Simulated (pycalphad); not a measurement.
Effect of Ti content in Mo-Ti

Computed with pycalphad from the COST 507 light-alloy database (1999), at 1 atm. The data set is of 1999 and partly superseded. Amounts are mole fractions of atoms. Diffusion is slow at the low end, where real alloys seldom reach equilibrium.

```csv
alloy,liquidus (°C),first solid,solidus (°C),phases at 327 °C
Mo-0.235Ti (wt.%),2620,bcc,2618,bcc 1.00
Mo-0.4762Ti (wt.%),2616,bcc,2612,bcc 1.00
Mo-0.957Ti (wt.%),…,bcc,…,bcc 1.00
Mo-1.442Ti (wt.%),2603,bcc,2591,bcc 1.00
Mo-1.933Ti (wt.%),2596,bcc,2581,bcc 1.00
Mo-2.927Ti (wt.%),2583,bcc,2559,bcc 1.00
```

Task: Fill in the missing entries.

Result: 
- Mo-0.957Ti (wt.%), liquidus (°C): 2610
- Mo-0.957Ti (wt.%), solidus (°C): 2602
